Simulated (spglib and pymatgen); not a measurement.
Space group I4/mmm (No. 139); a = b = 3.638 Å, c = 9.055 Å, α = β = γ = 90.00°

| atom | site | symmetry | x | y | z |
|---|---|---|---|---|---|
| Lu | 2a | 4/mmm | 0.0000 | 0.0000 | 0.0000 |
| Ag | 4e | 4mm | 0.0000 | 0.0000 | 0.3316 |

The cell is strained by +2 % along [010]; perpendicular directions and fractional coordinates are kept.

Task: What space group results, and how do the sites split?

Result: Orthorhombic, point group mmm (order 8, from 16), Pearson symbol oI6. (No energy is implied.) Sites in one of the equivalent settings:

Space group Immm (No. 71); a = 3.638 Å, b = 3.711 Å, c = 9.055 Å, α = 90.00°, β = 90.00°, γ = 90.00°

| atom | site | symmetry | x | y | z |
|---|---|---|---|---|---|
| Lu | 2a | mmm | 0.0000 | 0.0000 | 0.0000 |
| Ag | 4i | mm2 | 0.0000 | 0.0000 | 0.3316 |

Structure: Materials Project mp-1018131, relaxed with DFT. Analysis: spglib and pymatgen, 0.01 Å.
